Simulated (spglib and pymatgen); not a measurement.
SmInPt$_{4}$: a form to analyse

The cell below is in an arbitrary setting: basis, origin, orientation and order of atoms are not standard.

```yaml
crystal:
  lattice:
    - [-2.79158, -3.91813, -2.44511]
    - [-6.37617, -2.68389, -6.28575]
    - [-2.55379, -0.00224, -8.99154]
  atoms:
    - { symbol: In, position: [0.59744, 0.01219, 0.00516] }
    - { symbol: Pt, position: [0.46974, 0.51435, 0.37962] }
    - { symbol: Pt, position: [0.97190, 0.01219, 0.37962] }
    - { symbol: Pt, position: [0.47406, 0.01219, 0.37962] }
    - { symbol: Pt, position: [0.47406, 0.51003, 0.88178] }
    - { symbol: Sm, position: [0.34744, 0.01219, 0.75516] }
```

**Question.** Find the space group, the conventional cell and the occupied Wyckoff positions.

**Answer.** Cubic, point group -43m, Pearson symbol cF24; the primitive cell holds 6 atoms. Sites, in one of the equivalent choices of origin:

Space group F-43m (No. 216); a = b = c = 7.632 Å, α = β = γ = 90.00°

```json
[
 {"atom": "Sm", "site": "4a", "symmetry": "-43m", "x": "0.0000", "y": "0.0000", "z": "0.0000"},
 {"atom": "In", "site": "4d", "symmetry": "-43m", "x": "0.7500", "y": "0.7500", "z": "0.7500"},
 {"atom": "Pt", "site": "16e", "symmetry": ".3m", "x": "0.3755", "y": "0.3755", "z": "0.3755"}
]
```

The structure is the DFT-relaxed one (GGA, GGA+U or r2SCAN) of Materials Project entry mp-1077380. Worked out with spglib and pymatgen to 0.01 Å.
